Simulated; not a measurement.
C3H8ClGe (SMILES [CH2][Ge]([CH3])([CH3])[Cl]), doublet, geometry from GFN2-xTB; PBE/6-31G run with an electronic-structure code.

The input:
Input for the program:
```yaml
crystal:
  periodic: [false, false, false]
  atoms:
    - {symbol: C, position_ang: [-0.68305837, 1.77176368, -0.77881214]}
    - {symbol: Ge, position_ang: [-0.07393345, 0.02819388, -0.25814201]}
    - {symbol: C, position_ang: [1.57475739, -0.53778847, -1.23747980]}
    - {symbol: C, position_ang: [-1.48542404, -1.37348655, -0.45651371]}
    - {symbol: Cl, position_ang: [0.42643528, 0.12953197, 1.80601347]}
    - {symbol: H, position_ang: [-0.72044357, 2.59780372, -0.09191640]}
    - {symbol: H, position_ang: [-1.00750360, 1.98572929, -1.78079424]}
    - {symbol: H, position_ang: [2.38128154, 0.16622811, -1.05817881]}
    - {symbol: H, position_ang: [1.88766370, -1.51913946, -0.89391273]}
    - {symbol: H, position_ang: [1.38305960, -0.58433370, -2.30430997]}
    - {symbol: H, position_ang: [-1.09660135, -2.33504469, -0.13520646]}
    - {symbol: H, position_ang: [-2.35020708, -1.12802580, 0.15193832]}
    - {symbol: H, position_ang: [-1.79842851, -1.45039674, -1.49247025]}
basis:
  gaussian:
    orbitals: 6-31G
hamiltonian:
  xc: pbe
magnetization: {spin_polarized: true, initial_magnetization: 1}
```

**Question.** Predict the main parts of the log of this run.

**Answer.** 
```
Functional definition: PBE
1030 factors; integrals over basis functions are off by at most 2.5e-4 eV
mean field evaluation 1: about -72239.8094 eV, gradient 5.3e1 eV
mean field evaluation 2: about -72226.2916 eV, gradient 7.0e1 eV
mean field evaluation 4: about -72252.9125 eV, gradient 3.5e0 eV
mean field evaluation 8: about -72252.9592 eV, gradient 7.5e-2 eV
mean field evaluation 16: about -72252.9592 eV, gradient 3.9e-6 eV
mean field -72252.95923517 eV, -2655.2472770779 hartree, gradient 4.0e-6 eV, S^2 0.753108; 0 other end points of the search recorded, 0 dependent functions left out
reference -72252.95926934 eV, -2655.2472783336 hartree; 38, 37 occupied and 47, 48 virtual orbitals, 1030 factors
Total energy: -72252.95926934 eV, -2655.2472783336 hartree
```
